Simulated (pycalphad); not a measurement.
CALPHAD calculation (pycalphad, COST 507 light-alloy database (1999)), 1 atm. The database dates from 1999; later assessments differ in places, in temperatures and in the compounds included. Diffusion is slow at the low end, where real alloys seldom reach equilibrium.

Molar enthalpy of Al-19.97Ti (wt.%) in equilibrium (SER reference):

```csv
T (°C),H (kJ/mol),phases
1577,47.63,LIQUID
1477,44.29,LIQUID
1377,40.97,LIQUID
1327,39.31,LIQUID
1277,35.46,LIQUID + AL3M_D022
1177,25.80,LIQUID + AL3M_D022
1077,20.64,LIQUID + AL3M_D022
977,16.63,LIQUID + AL3M_D022
877,13.04,LIQUID + AL3M_D022
777,9.66,LIQUID + AL3M_D022
677,6.35,LIQUID + AL3M_D022
627,-0.66,FCC_A1 + AL3M_D022
577,-2.30,FCC_A1 + AL3M_D022
477,-5.43,FCC_A1 + AL3M_D022
377,-8.40,FCC_A1 + AL3M_D022
277,-11.23,FCC_A1 + AL3M_D022
```

Cooling from 1327 °C to 627 °C, across the freezing range, releases 40.0 kJ/mol, or 1350 J/g. The slope is 33 J/(mol K) in the liquid and 33 J/(mol K) just below the solidus, where it includes any heat of precipitation. Liquidus 1292 °C, solidus 665 °C. Changes were sought between steps of 50 K, so a narrower field can be missed.

Database names, with the compositions (at.%) that they take in these runs: AL3M_D022: Al 75 Ti 25. FCC_A1 is fcc.
